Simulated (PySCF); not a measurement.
Gas-phase reaction: (H2SiO)3 + 6 SiO2 ⇌ 3 Si3O3 + 3 H2O2

Energies from PySCF, thermal terms from the rigid-rotor harmonic-oscillator model, ideal gas at 1 bar. † marks an energy on the PBE0/def2-TZVP geometry and frequencies; other levels use their own. 6-31G* has spherical d functions here. All species are closed-shell singlets. B3LYP is the form with VWN-RPA correlation. (H2SiO)3, Si3O3: computed as isolated molecules; such fragments, hydroxides, amides, oligomers or adducts are transient or little studied in the gas.

```tsv
level	ΔH°(298 K), kJ
B3LYP/6-31G*	?
B3LYP/def2-TZVP†	183
HF/6-31G*	?
HF/def2-TZVP†	-3
PBE/def2-TZVP†	231
LDA/def2-TZVP†	?
ωB97M-V/def2-TZVP†	35
```

Task: Fill in the missing entries.

Result: 
- B3LYP/6-31G*, ΔH°(298 K), kJ: 30
- HF/6-31G*, ΔH°(298 K), kJ: -134
- LDA/def2-TZVP†, ΔH°(298 K), kJ: 74
